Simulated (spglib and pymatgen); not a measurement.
Simulated powder pattern, Cu Kα, λ = 1.54184 Å (kinematic, ideal powder, no thermal factors, no anomalous dispersion; the 14 strongest lines at most, above 1 %, up to 2θ = 90°):

```csv
2θ (°),I/Imax (%)
11.58,35
23.29,27
26.88,48
30.14,100
37.80,10
40.87,37
45.32,34
47.56,16
51.56,20
55.39,17
62.66,10
67.84,13
74.27,15
80.65,10
```

**Question.** Which structure gives this pattern?
A) LaTmS2, R-3m, hexagonal axes (No. 166), a = b = 3.9302 Å, c = 20.1881 Å, α = β = 90.00°, γ = 120.00°
B) RbCu3S2, C2/m (No. 12), a = 14.5901 Å, b = 3.8856 Å, c = 8.4561 Å, α = γ = 90.00°, β = 111.76°
C) RbLaS2, R-3m, hexagonal axes (No. 166), a = b = 4.3135 Å, c = 22.9771 Å, α = β = 90.00°, γ = 120.00°
D) RbTmS2, R-3m, hexagonal axes (No. 166), a = b = 4.0017 Å, c = 22.9195 Å, α = β = 90.00°, γ = 120.00°

**Answer.** D, RbTmS2, R-3m, hexagonal axes (No. 166), a = b = 4.0017 Å, c = 22.9195 Å, α = β = 90.00°, γ = 120.00°

Other candidates: RbCu3S2, DFT-relaxed, Materials Project mp-10985; RbLaS2, DFT-relaxed, Materials Project mp-9361; LaTmS2, DFT-relaxed, Materials Project mp-1222701.

Structure: Materials Project mp-9368, relaxed with DFT. Worked out with spglib and pymatgen to 0.01 Å.
